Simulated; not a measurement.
NbAs has the cubic space group Fm-3m (No. 225), the rock salt structure, Pearson symbol cF8. Lattice parameters: a = 5.2726 Å, b = 5.2726 Å, c = 5.2726 Å, α = 90.00°, β = 90.00°, γ = 90.00°. As on 4a sees 6 Nb at 2.636 Å (octahedral). Nb on 4b is surrounded by 6 As at 2.636 Å (octahedral). (Neighbours: up to the widest gap in distance over summed covalent radii, below 1.35, at either atom; cation-cation and far metal-metal contacts left out.)

Compute the powder pattern for Cu Kα radiation (λ = 1.54184 Å).

Simulated powder pattern, Cu Kα, λ = 1.54184 Å (kinematic, ideal powder, no thermal factors, no anomalous dispersion; the 30 strongest lines at most, above 1 %, up to 2θ = 90°):

| 2θ (°) | d (Å) | I/Imax (%) | hkl |
|---|---|---|---|
| 29.34 | 3.044 | 2.1 | (111) |
| 34.01 | 2.636 | 100 | (200) |
| 48.86 | 1.864 | 71 | (220) |
| 60.86 | 1.522 | 24 | (222) |
| 71.58 | 1.318 | 11 | (400) |
| 81.67 | 1.179 | 31 | (420) |

Cell and atoms are relaxed ones (PBE, not spin-polarised, no dispersion term). This is a model phase: the elements were set into a structure type, and it need not exist. Analysis: spglib and pymatgen, 0.01 Å.
